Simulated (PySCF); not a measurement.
Gas-phase reaction: Au₂ + 2 HF = 2 AuF + 2 H

Energies from PySCF (xtb for GFN2), thermal terms from the rigid-rotor harmonic-oscillator model, ideal gas at 1 bar. † marks an energy on the PBE0/def2-TZVP geometry and frequencies; other levels use their own. CCSD(T) freezes the core. Open shells (unrestricted): H (multiplicity 2); the rest are closed-shell singlets. GFN2 has no spin-polarisation term. Au: scalar-relativistic def2 core potential, no spin-orbit coupling. CCSD(T) isn't extrapolated to the basis-set limit; its ΔH°(298 K) is 752.8 kJ in def2-SVP and 778.1 kJ in def2-TZVPP. The harmonic model lacks anharmonicity and excited electronic states, which grow with temperature; levels with a mode under 35 cm⁻¹ are left out. Warning, large T1 diagnostic: AuF (CCSD(T)/def2-TZVPP†).

ΔH° and ΔS° at 298 K: CCSD(T)/def2-TZVPP† 778 kJ, 96 J/K; GFN2-xTB 614 kJ, 99 J/K; PBE/def2-SVP 684 kJ, 95 J/K; PBE/def2-TZVP† 727 kJ, 96 J/K; PBE0/def2-SVP† 722 kJ, 96 J/K; PBE0/def2-TZVP 751 kJ, 96 J/K.

### Question
With the heat capacities included, give log10 K (1 bar) at 500, 1000, 1600, 2000, 2500 K from CCSD(T)/def2-TZVPP†, GFN2-xTB, PBE/def2-SVP, PBE/def2-TZVP†, PBE0/def2-SVP†, PBE0/def2-TZVP.

### Answer
```csv
T (K),CCSD(T)/def2-TZVPP†,GFN2-xTB,PBE/def2-SVP,PBE/def2-TZVP†,PBE0/def2-SVP†,PBE0/def2-TZVP
500,-76.2,-58.9,-66.3,-70.8,-70.3,-73.4
1000,-35.2,-26.4,-30.3,-32.5,-32.3,-33.8
1600,-19.6,-14.0,-16.6,-17.9,-17.8,-18.7
2000,-14.3,-9.9,-11.9,-13.0,-12.9,-13.6
2500,-10.1,-6.5,-8.2,-9.1,-9.0,-9.6
```
